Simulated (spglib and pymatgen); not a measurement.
Space group Cmcm (No. 63); a = 4.108 Å, b = 14.538 Å, c = 17.050 Å, α = 90.00°, β = 90.00°, γ = 90.00°

| atom | site | symmetry | x | y | z |
|---|---|---|---|---|---|
| Rb | 4c | m2m | 0.0000 | 0.4391 | 0.2500 |
| Er | 8f | m.. | 0.0000 | 0.6920 | 0.0922 |
| Cu | 8f | m.. | 0.0000 | 0.0844 | 0.5299 |
| Cu | 4c | m2m | 0.0000 | 0.1585 | 0.2500 |
| Se | 8f | m.. | 0.0000 | 0.0605 | 0.1162 |
| Se | 4c | m2m | 0.0000 | 0.7451 | 0.2500 |
| Se | 8f | m.. | 0.0000 | 0.3329 | 0.0714 |

Q: Do the factor-group analysis of the Γ-point phonons.

A: Point group mmm, 22 atoms in the primitive cell, 66 modes. Γ = 11Ag + 7B1g + 4B2g + 11B3g + 4Au + 11B1u + 11B2u + 7B3u. Acoustic: B1u + B2u + B3u. IR active: 10B1u + 10B2u + 6B3u. Raman active: 11Ag + 7B1g + 4B2g + 11B3g. Silent: 4Au. (Labels as in phonopy's character tables, standard setting.)

Coordinates from mp-16884 of the Materials Project (computed, not measured). By spglib and pymatgen, symprec 0.01 Å.
